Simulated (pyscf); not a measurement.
Single points on ωB97X-D3(BJ)/def2-SVP structures (PySCF, gas phase).

For the elementary gas-phase step Cl–Ge:–Cl (SMILES [Cl][Ge][Cl]) [singlet] + H₃Si–SiH₂–Cl (SMILES [SiH3][SiH2]Cl) + HF (SMILES F) → Cl–GeH(Cl)–Cl (SMILES [Cl][GeH]([Cl])[Cl]) + F–SiH₂–SiH₃ (SMILES F[SiH2][SiH3]) (singlet surface; Cl–Si, F–H broken, Cl–Ge, Ge–H, F–Si formed), what barrier and reaction energy does ωB97M-D3(BJ)/def2-TZVP give, measured from the separated reactants?

ΔE‡ = 17.7 kcal/mol, ΔE = -32.5 kcal/mol. Zero-point energy shifts the barrier by +1.8 kcal/mol. It is a multi-bond step, with an imaginary mode of 254i cm⁻¹. On the reactant side the descent ends in a bound adduct (not fully relaxed), 13.7 kcal/mol under the separated species and 27.4 kcal/mol under the saddle at ωB97X-D3(BJ)/def2-TZVP. On the product side the descent ends in a complex (not fully relaxed), 4.7 kcal/mol under the separated species and 55.8 kcal/mol under the saddle at ωB97X-D3(BJ)/def2-TZVP. At ωB97X-D3(BJ)/def2-TZVP the barrier from the zero used here is 13.7 kcal/mol. This is the saddle that the search found; another between the same sides may lie lower. Elements up to Kr have no core potential and no relativistic terms here.
